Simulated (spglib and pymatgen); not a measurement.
**SmOs$_{2}$ structure problem**

This cell was written in a non-standard basis with a shifted origin.

```
SmOs2
1.0
   -3.78169    -2.85339     2.39694
    1.19025    -4.70081     2.16196
    6.86507     2.24759     7.62666
Os Sm
8 4
Direct
  0.31672   0.66312   0.74458
  0.64665   0.99305   0.24458
  0.80651   0.17333   0.74458
  0.13644   0.50326   0.24458
  0.72658   0.08319   0.49458
  0.22658   0.58319   0.99458
  0.80651   0.66312   0.74458
  0.64665   0.50326   0.24458
  0.12481   0.35162   0.55948
  0.95815   0.18495   0.05948
  0.49501   0.98142   0.92968
  0.32835   0.81475   0.42968
```

Q: Find the space group, the conventional cell and the occupied Wyckoff positions.

A: Hexagonal, point group 6/mmm, Pearson symbol hP12; the primitive cell holds 12 atoms. Sites, in one of the equivalent choices of origin:

Space group P6₃/mmc (No. 194); a = b = 5.3093 Å, c = 9.0641 Å, α = β = 90.00°, γ = 120.00°

| atom | site | symmetry | x | y | z |
|---|---|---|---|---|---|
| Sm | 4f | 3m. | 0.3333 | 0.6667 | 0.0649 |
| Os | 6h | mm2 | 0.3401 | 0.1701 | 0.2500 |
| Os | 2a | -3m. | 0.0000 | 0.0000 | 0.0000 |

Structure: Materials Project mp-570007, relaxed with DFT. Worked out with spglib and pymatgen to 0.01 Å.
